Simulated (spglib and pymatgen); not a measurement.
Simulated powder pattern, Cu Kα1, λ = 1.54056 Å (kinematic, ideal powder, no thermal factors, no anomalous dispersion; the 14 strongest lines at most, above 1 %, up to 2θ = 90°):

```csv
2θ (°),I/Imax (%)
15.53,100
24.84,91
35.62,25
37.06,14
37.50,13
39.11,64
40.81,23
42.31,14
45.30,77
53.92,14
61.36,53
62.30,18
66.58,10
80.01,11
```

### Question
To which candidate does the pattern belong?
A. LiMnO2, Pmmn, origin choice 1 (No. 59), a = 2.8068 Å, b = 4.6030 Å, c = 5.7018 Å, α = β = γ = 90.00°
B. MnV2O6, C2/m (No. 12), a = 10.1171 Å, b = 3.6004 Å, c = 7.0926 Å, α = γ = 90.00°, β = 100.11°
C. LiTaO3, R3c, hexagonal axes (No. 161), a = b = 5.1340 Å, c = 13.8163 Å, α = β = 90.00°, γ = 120.00°
D. Li2MnO3, C2/m (No. 12), a = 4.9040 Å, b = 8.4805 Å, c = 4.9842 Å, α = γ = 90.00°, β = 109.44°

### Answer
A, LiMnO2, Pmmn, origin choice 1 (No. 59), a = 2.8068 Å, b = 4.6030 Å, c = 5.7018 Å, α = β = γ = 90.00°

Other candidates: Li2MnO3, DFT-relaxed, Materials Project mp-18988; MnV2O6, DFT-relaxed, Materials Project mp-2490654; LiTaO3, DFT-relaxed, Materials Project mp-3666.

Structure: Materials Project mp-18767, relaxed with DFT. (spglib and pymatgen; tolerance 0.01 Å.)
